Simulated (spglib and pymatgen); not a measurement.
```
CELL_PARAMETERS angstrom
      0.00000     8.85439     8.86300
      2.45116     0.00000     8.86300
      2.45116     8.85439     0.00000
ATOMIC_POSITIONS crystal
  Rb 0.12998 0.87002 0.12998
  Rb 0.87002 0.12998 0.87002
  Rb 0.12002 0.37998 0.12002
  Rb 0.37998 0.12002 0.37998
```

Determine the space group and list the independent atoms.

Orthorhombic, point group mmm, Pearson symbol oF16; the primitive cell holds 4 atoms. Sites, in one of the equivalent choices of origin:

Space group Fddd, origin choice 1 (No. 70); a = 4.902 Å, b = 17.709 Å, c = 17.726 Å, α = β = γ = 90.00°

```tsv
atom	site	symmetry	x	y	z
Rb	16f	.2.	0.0000	0.1300	0.0000
```

Structure: Materials Project mp-1018045, relaxed with DFT. By spglib and pymatgen, symprec 0.01 Å.
